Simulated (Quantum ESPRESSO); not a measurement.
# VSnO4: parallel moments in the primitive cell

Aim: the moments that VSnO4 holds when they start parallel.

Calculated with Quantum ESPRESSO 7.5; PBE; plane waves with GBRV 1.5 PBE potentials, no spin-orbit coupling.

### Step 1. The starting structure

The structure is orthorhombic, space group Cmmm (No. 65). The conventional cell has a = 6.488 Å, b = 6.531 Å, c = 3.111 Å, α = 90.00°, β = 90.00°, γ = 90.00°. V has 6 O at 1.89 to 1.97 Å nearest. Nearest to Sn lie 6 O at 2.05 to 2.06 Å. O has 1 V at 1.89 Å and 2 Sn at 2.06 Å nearest. Nearest to O lie 2 V at 1.97 Å and 1 Sn at 2.05 Å. Farther neighbours and most contacts between anions are not listed.

Structure file:

```
CELL_PARAMETERS angstrom
3.24385 -3.26568 0.00000
3.24385 3.26568 0.00000
0.00000 0.00000 3.11073
ATOMIC_POSITIONS crystal
V 0.50000 0.50000 0.00000
Sn 0.00000 0.00000 0.50000
O 0.79201 0.79201 0.00000
O 0.20799 0.20799 0.00000
O 0.31388 0.68612 0.50000
O 0.68612 0.31388 0.50000
```

The cell comes from Materials Project 2023-11-01, a database of computed structures, and need not be the stable phase.

### Step 2. Run 1, typed as ferro +

The signs are those of the starting moments on the seeded atoms, the atoms that are given a moment.

ASE passes magmoms on as starting_magnetization. pw.x reads values of 1 or more as Bohr magnetons; where all are smaller, it reads them as fractions of the valence charge.

The input, pw.py:

```python
from ase import Atoms
from ase.calculators.espresso import Espresso, EspressoProfile

atoms = Atoms(['V', 'Sn', 'O', 'O', 'O', 'O'],
    cell=[[3.24385213, -3.26568217, 0.0],
         [3.24385213, 3.26568217, 0.0],
         [0.0, 0.0, 3.11073166]],
    scaled_positions=[[0.5, 0.5, 0.0],
         [0.0, 0.0, 0.5],
         [0.79200644, 0.79200644, 0.0],
         [0.20799356, 0.20799356, 0.0],
         [0.3138797, 0.6861203, 0.5],
         [0.6861203, 0.3138797, 0.5]],
    pbc=True,
    magmoms=[2.0, 0.0, 0.0, 0.0, 0.0, 0.0])
input_data = {
    'control': {'calculation': 'scf', 'prefix': 'pwscf', 'outdir': './tmp', 'disk_io': 'nowf', 'tprnfor': True, 'tstress': True},
    'system': {'ecutwfc': 40.0, 'ecutrho': 280.0, 'nbnd': 53, 'occupations': 'smearing', 'smearing': 'fd', 'degauss': 0.00367493, 'nspin': 2},
    'electrons': {'conv_thr': 6e-07, 'electron_maxstep': 150, 'mixing_beta': 0.7},
}
atoms.calc = Espresso(
    profile=EspressoProfile(command='mpirun -n 2 pw.x -nk 2', pseudo_dir='pseudo'),
    pseudopotentials={'V': 'v_pbe_v1.4.uspp.F.UPF', 'O': 'o_pbe_v1.2.uspp.F.UPF', 'Sn': 'sn_pbe_v1.4.uspp.F.UPF'},
    input_data=input_data,
    kpts=(8, 8, 8),
    koffset=(0, 0, 0))
energy = atoms.get_potential_energy(force_consistent=True)
print(f'free energy: {energy:.6f} eV')
print('site moments (muB):', atoms.get_magnetic_moments().round(3))
```

Run with:

```bash
$ OMP_NUM_THREADS=1 python3 pw.py > pw.log
```

The program printed:

```text
free energy: -5901.777917 eV
site moments (muB): [ 0.803  0.008 -0.019 -0.019 -0.019 -0.019]

--- espresso.pwo ---
Program PWSCF v.7.5 starts

Warning: card &CELL ignored
Warning: card &FCP ignored
Warning: card &RISM ignored

     Message from routine setup:
     using ibrav=0 with symmetry is DISCOURAGED, use correct ibrav instead

     K-points division:     npool     =       2
     Subspace diagonalization in iterative solution of the eigenvalue problem:

     G-vector sticks info
     --------------------
     sticks:   dense  smooth     PW     G-vecs:    dense   smooth      PW
     Sum        1685     969    293                35123    15207    2657

     Using Slab Decomposition

     bravais-lattice index     =            0
     lattice parameter (alat)  =       8.6983  a.u.
     unit-cell volume          =     444.7583 (a.u.)^3
     number of atoms/cell      =            6
     number of atomic types    =            3
     number of electrons       =        51.00
     number of Kohn-Sham states=           53
     kinetic-energy cutoff     =      40.0000  Ry
     charge density cutoff     =     280.0000  Ry
     scf convergence threshold =      6.0E-07
     mixing beta               =       0.7000
     number of iterations used =            8  plain     mixing
     Exchange-correlation= SLA  PW   PBE  PBE
                           (   1   4   3   4   0   0   0)

     celldm(1)=   8.698337  celldm(2)=   0.000000  celldm(3)=   0.000000
     celldm(4)=   0.000000  celldm(5)=   0.000000  celldm(6)=   0.000000

     crystal axes: (cart. coord. in units of alat)
               a(1) = (   0.704732  -0.709474   0.000000 )
               a(2) = (   0.704732   0.709474   0.000000 )
               a(3) = (   0.000000   0.000000   0.675811 )

     reciprocal axes: (cart. coord. in units 2 pi/alat)
               b(1) = (  0.709490 -0.704747  0.000000 )
               b(2) = (  0.709490  0.704747 -0.000000 )
               b(3) = ( -0.000000  0.000000  1.479704 )

     PseudoPot. # 1 for V  read from file:
     v_pbe_v1.4.uspp.F.UPF
     Pseudo is Ultrasoft + core correction, Zval = 13.0
     Generated by new atomic code, or converted to UPF format
     Using radial grid of  853 points,  6 beta functions with:
                l(1) =   0
                l(2) =   0
                l(3) =   1
                l(4) =   1
                l(5) =   2
                l(6) =   2
     Q(r) pseudized with  8 coefficients,  rinner =    1.100   1.100   1.100
                                                       1.100   1.100

     PseudoPot. # 2 for Sn read from file:
     sn_pbe_v1.4.uspp.F.UPF
     Pseudo is Ultrasoft + core correction, Zval = 14.0
     Generated by new atomic code, or converted to UPF format
     Using radial grid of  891 points,  6 beta functions with:
                l(1) =   0
                l(2) =   0
                l(3) =   1
                l(4) =   1
                l(5) =   2
                l(6) =   2
     Q(r) pseudized with  8 coefficients,  rinner =    1.350   1.350   1.350
                                                       1.350   1.350

     PseudoPot. # 3 for O  read from file:
     o_pbe_v1.2.uspp.F.UPF
     Pseudo is Ultrasoft + core correction, Zval =  6.0
     Generated by new atomic code, or converted to UPF format
     Using radial grid of  737 points,  5 beta functions with:
                l(1) =   0
                l(2) =   0
                l(3) =   1
                l(4) =   1
                l(5) =   2
     Q(r) pseudized with  8 coefficients,  rinner =    0.900   0.900   0.900
                                                       0.900   0.900

     atomic species   valence    mass     pseudopotential
     V                13.00    50.94150     V ( 1.00)
     Sn               14.00   118.71000     Sn( 1.00)
     O                 6.00    15.99900     O ( 1.00)

     Starting magnetic structure
     atomic species   magnetization
     V               0.154
     Sn              0.000
     O               0.000

      8 Sym. Ops., with inversion, found

   Cartesian axes

     site n.     atom                  positions (alat units)
         1        V      tau(   1) = (   0.7047315   0.0000000   0.0000000  )
         2        Sn     tau(   2) = (   0.0000000   0.0000000   0.3379054  )
         3        O      tau(   3) = (   1.1163038   0.0000000   0.0000000  )
         4        O      tau(   4) = (   0.2931592  -0.0000000   0.0000000  )
         5        O      tau(   5) = (   0.7047315   0.2640951   0.3379054  )
         6        O      tau(   6) = (   0.7047315  -0.2640951   0.3379054  )

     number of k points=   105  Fermi-Dirac smearing, width (Ry)=  0.0037

     Number of k-points >= 100: set verbosity='high' to print them.

     Dense  grid:    35123 G-vectors     FFT dimensions: (  48,  48,  32)

     Smooth grid:    15207 G-vectors     FFT dimensions: (  36,  36,  24)

     Check: negative core charge=   -0.000004
     Generating pointlists ...
     new r_m :   0.1698 (alat units)  1.4767 (a.u.) for type    1
     new r_m :   0.1837 (alat units)  1.5980 (a.u.) for type    2
     new r_m :   0.1698 (alat units)  1.4767 (a.u.) for type    3

     Initial potential from superposition of free atoms

     starting charge      49.9987, renormalised to      51.0000

     negative rho (up, down):  7.857E-04 5.740E-04
     Starting wfcs are   35 randomized atomic wfcs +   18 random wfcs

     Self-consistent Calculation

     iteration #  1     ecut=    40.00 Ry     beta= 0.70
     Davidson diagonalization with overlap
     ethr =  1.00E-02,  avg # of iterations =  7.4

     negative rho (up, down):  1.204E-03 1.226E-03

     total energy              =    -431.43123868 Ry
     estimated scf accuracy    <       3.77121388 Ry

     total magnetization       =     0.36 Bohr mag/cell
     absolute magnetization    =     0.46 Bohr mag/cell

     iteration #  2     ecut=    40.00 Ry     beta= 0.70
     Davidson diagonalization with overlap
     ethr =  7.39E-03,  avg # of iterations =  2.7

     negative rho (up, down):  5.372E-04 5.651E-04

     total energy              =    -428.12890657 Ry
     estimated scf accuracy    <      57.86188459 Ry

     total magnetization       =     0.10 Bohr mag/cell
     absolute magnetization    =     0.11 Bohr mag/cell

     iteration #  3     ecut=    40.00 Ry     beta= 0.70
     Davidson diagonalization with overlap
     ethr =  7.39E-03,  avg # of iterations =  2.5

     negative rho (up, down):  5.907E-04 6.889E-04

     total energy              =    -433.69048516 Ry
     estimated scf accuracy    <       1.04228652 Ry

     total magnetization       =     0.42 Bohr mag/cell
     absolute magnetization    =     0.51 Bohr mag/cell

     [... further iterations left out ...]

     iteration #  8     ecut=    40.00 Ry     beta= 0.70
     Davidson diagonalization with overlap
     ethr =  8.54E-06,  avg # of iterations =  4.3

     negative rho (up, down):  4.890E-04 1.256E-03

     total energy              =    -433.77268547 Ry
     estimated scf accuracy    <       0.00009692 Ry

     total magnetization       =     1.00 Bohr mag/cell
     absolute magnetization    =     1.20 Bohr mag/cell

     iteration #  9     ecut=    40.00 Ry     beta= 0.70
     Davidson diagonalization with overlap
     ethr =  1.90E-07,  avg # of iterations =  3.3

     negative rho (up, down):  4.886E-04 1.260E-03

     total energy              =    -433.77271079 Ry
     estimated scf accuracy    <       0.00001235 Ry

     total magnetization       =     1.00 Bohr mag/cell
     absolute magnetization    =     1.20 Bohr mag/cell

     iteration # 10     ecut=    40.00 Ry     beta= 0.70
     Davidson diagonalization with overlap
     ethr =  2.42E-08,  avg # of iterations =  2.0

     negative rho (up, down):  4.887E-04 1.259E-03

     total energy              =    -433.77271367 Ry
     estimated scf accuracy    <       0.00000151 Ry

     total magnetization       =     1.00 Bohr mag/cell
     absolute magnetization    =     1.20 Bohr mag/cell

     iteration # 11     ecut=    40.00 Ry     beta= 0.70
     Davidson diagonalization with overlap
     ethr =  2.96E-09,  avg # of iterations =  2.0

     negative rho (up, down):  4.888E-04 1.259E-03

     Magnetic moment per site  (integrated on atomic sphere of radius R)
     atom   1 (R=0.170)  charge=  9.4286  magn=  0.8028
     atom   2 (R=0.184)  charge=  9.6786  magn=  0.0084
     atom   3 (R=0.170)  charge=  5.2954  magn= -0.0191
     atom   4 (R=0.170)  charge=  5.2954  magn= -0.0191
     atom   5 (R=0.170)  charge=  5.2595  magn= -0.0194
     atom   6 (R=0.170)  charge=  5.2595  magn= -0.0194

     End of self-consistent calculation

     Number of k-points >= 100: set verbosity='high' to print the bands.

     the Fermi energy is    11.0332 ev

!    total energy              =    -433.77271412 Ry
     estimated scf accuracy    <       0.00000011 Ry
     smearing contrib. (-TS)   =      -0.00060656 Ry
     internal energy E=F+TS    =    -433.77210756 Ry

     The total energy is F=E-TS. E is the sum of the following terms:
     one-electron contribution =    -145.56006906 Ry
     hartree contribution      =     105.66155900 Ry
     xc contribution           =     -92.10131057 Ry
     ewald contribution        =    -301.77228692 Ry

     total magnetization       =     1.00 Bohr mag/cell
     absolute magnetization    =     1.20 Bohr mag/cell

     convergence has been achieved in  11 iterations

     negative rho (up, down):  4.888E-04 1.259E-03

     Forces acting on atoms (cartesian axes, Ry/au):

     atom    1 type  1   force =     0.00000000    0.00000000    0.00000000
     atom    2 type  2   force =     0.00000000    0.00000000    0.00000000
     atom    3 type  3   force =    -0.01001995    0.00000000    0.00000000
     atom    4 type  3   force =     0.01001995   -0.00000000    0.00000000
     atom    5 type  3   force =    -0.00000000   -0.01220091    0.00000000
     atom    6 type  3   force =     0.00000000    0.01220091    0.00000000

     Total force =     0.022328     Total SCF correction =     0.000122

     Computing stress (Cartesian axis) and pressure

     negative rho (up, down):  4.888E-04 1.259E-03
          total   stress  (Ry/bohr**3)                   (kbar)     P=       58.30
   0.00040243   0.00000000   0.00000000           59.20        0.00        0.00
  -0.00000000   0.00039725   0.00000000           -0.00       58.44        0.00
   0.00000000   0.00000000   0.00038932            0.00        0.00       57.27

=------------------------------------------------------------------------------=
   JOB DONE.
=------------------------------------------------------------------------------=
```

Elapsed: 2.7 min, on 2 MPI ranks of Arm Neoverse V2, shared host; peak memory 0.61 GiB.

Spin moment in the atom's sphere by atom:

```
atom  spin moment in the atom's sphere (μB)
  V1                                  0.803
 Sn2                                  0.008
  O3                                 -0.019
  O4                                 -0.019
  O5                                 -0.019
  O6                                 -0.019
```

This step gave:

```
smearing term TS       : 0.008253 eV
pressure               : 5.830 GPa
magnetization          : 1 μB
absolute magnetization : 1.197 μB
final state            : ferromagnetic
```

(Part 1 of 2 ends here.)

[Logs and program files are shortened in this print: banners, set-up blocks, solver, clock and traceback lines can be left out without a mark of their own.]

[Logs are printed without paths, hosts, clocks, repeated set-up lines and the standing remarks that a program may print on its own settings, such as how far it seeks lower states.]

[Hosts, paths, dates, database ids (printed as entryN), source tags and the programs' standing remarks are cut or masked in the printed files.]

[Where a cell is said to come from a database of computed structures, the database is the Materials Project.]
